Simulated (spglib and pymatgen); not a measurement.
**RbSmS2 in R-3m**

Space group R-3m, hexagonal axes (No. 166); a = b = 4.159 Å, c = 23.011 Å, α = β = 90.00°, γ = 120.00°

```csv
atom,site,symmetry,x,y,z
Rb,3a,-3m,0.0000,0.0000,0.0000
Sm,3b,-3m,0.0000,0.0000,0.5000
S,6c,3m,0.0000,0.0000,0.2320
```

In the conventional cell, repeated periodically, the Sm atom at (0.0000, 0.0000, 0.5000) of the first cell is replaced by Sc; no atom relaxes.

Question: Which space group has the crystal after this change?

Answer: Trigonal, point group -3m (order 12, from 12), Pearson symbol hP12. (No energy is implied.) Sites in one of the equivalent settings:

Space group P-3m1 (No. 164); a = b = 4.159 Å, c = 23.011 Å, α = β = 90.00°, γ = 120.00°

```csv
atom,site,symmetry,x,y,z
Rb,1a,-3m.,0.0000,0.0000,0.0000
Sm,2d,3m.,0.3333,0.6667,0.1667
S,2d,3m.,0.6667,0.3333,0.1014
S,2c,3m.,0.0000,0.0000,0.2320
Rb,2d,3m.,0.6667,0.3333,0.3333
Sc,1b,-3m.,0.0000,0.0000,0.5000
S,2d,3m.,0.3333,0.6667,0.4347
```

Structure: Materials Project mp-9364, relaxed with DFT. (spglib and pymatgen; tolerance 0.01 Å.)
